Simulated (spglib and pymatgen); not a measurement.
Space group F-43m (No. 216); a = 14.132 Å, b = 14.132 Å, c = 14.132 Å, α = 90.00°, β = 90.00°, γ = 90.00°

```
atom  site  symmetry       x       y       z
----  ----  --------  ------  ------  ------
Nd     16e       .3m  0.8504  0.8504  0.8504
Nd     24f      2.mm  0.0000  0.0000  0.3081
Nd     24g      2.mm  0.0636  0.2500  0.2500
Cd     16e       .3m  0.0800  0.0800  0.0800
Pt     16e       .3m  0.6430  0.6430  0.6430
```

Task: Do the factor-group analysis of the Γ-point phonons.

Result: Point group -43m, 24 atoms in the primitive cell, 72 modes. Γ = 5A1 + 5E + 7T1 + 12T2. Acoustic: T2. IR active: 11T2. Raman active: 5A1 + 5E + 11T2. Silent: 7T1. (Labels as in phonopy's character tables, standard setting.)

The structure is the DFT-relaxed one (GGA, GGA+U or r2SCAN) of Materials Project entry mp-1209989. (spglib and pymatgen; tolerance 0.01 Å.)
